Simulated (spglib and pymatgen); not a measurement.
A powder of Sr(GeRh)2 is tetragonal.

Simulated powder pattern, Cu Kα, λ = 1.54184 Å (kinematic, ideal powder, no thermal factors, no anomalous dispersion; the 18 strongest lines at most, above 1 %, up to 2θ = 90°):

```tsv
2θ (°)	I/Imax (%)
16.35	39
32.70	63
33.05	8.2
34.44	100
43.09	67
45.31	41
46.39	10
47.18	13
55.12	28
55.36	6.9
59.93	29
62.58	21
65.80	9.6
69.35	7.3
73.43	21
80.57	14
85.24	17
88.15	7.4
```

### Question
Assign Miller indices and find the cell.

### Answer
Centring I, a = b = 4.1984 Å, c = 10.8404 Å, α = β = γ = 90.00°. Lines: 16.35° (002), 32.70° (103), 33.05° (004), 34.44° (112), 43.09° (200), 45.31° (114), 46.39° (202), 47.18° (105), 55.12° (213), 55.36° (204), 59.93° (116), 62.58° (220), 65.80° (215), 69.35° (008), 73.43° (312), 80.57° (314), 85.24° (208), 88.15° (323). The structure behind the pattern has space group I4/mmm (No. 139); the lines alone need not fix it.

Structure: Materials Project mp-10697, relaxed with DFT. (spglib and pymatgen; tolerance 0.01 Å.)
